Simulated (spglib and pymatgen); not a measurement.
Simulated powder pattern, Cu Kα, λ = 1.54184 Å (kinematic, ideal powder, no thermal factors, no anomalous dispersion; the 14 strongest lines at most, above 1 %, up to 2θ = 90°):

| 2θ (°) | I/Imax (%) |
|---|---|
| 28.67 | 35 |
| 33.75 | 5.5 |
| 35.30 | 100 |
| 40.99 | 66 |
| 44.86 | 15 |
| 46.09 | 6.3 |
| 50.79 | 8.6 |
| 54.11 | 11 |
| 59.36 | 38 |
| 67.23 | 11 |
| 70.99 | 28 |
| 74.67 | 11 |
| 81.84 | 9.6 |
| 84.50 | 7.8 |

Task: To which candidate does the pattern belong?
A) Sm2MnGa6, Fm-3m (No. 225), a = b = c = 8.8073 Å, α = β = γ = 90.00°
B) Sm2GaNi2, Immm (No. 71), a = 4.2363 Å, b = 5.3605 Å, c = 8.3768 Å, α = β = γ = 90.00°
C) Sm(MnGe)2, I4/mmm (No. 139), a = b = 4.1339 Å, c = 11.0814 Å, α = β = γ = 90.00°
D) SmGa3Cu, I-4m2 (No. 119), a = b = 4.1160 Å, c = 10.5865 Å, α = β = γ = 90.00°

Result: A, Sm2MnGa6, Fm-3m (No. 225), a = b = c = 8.8073 Å, α = β = γ = 90.00°

Other candidates: Sm2GaNi2, DFT-relaxed, Materials Project mp-1206871; SmGa3Cu, DFT-relaxed, Materials Project mp-1219014; Sm(MnGe)2, DFT-relaxed, Materials Project mp-20646.

Structure: Materials Project mp-1079654, relaxed with DFT. By spglib and pymatgen, symprec 0.01 Å.
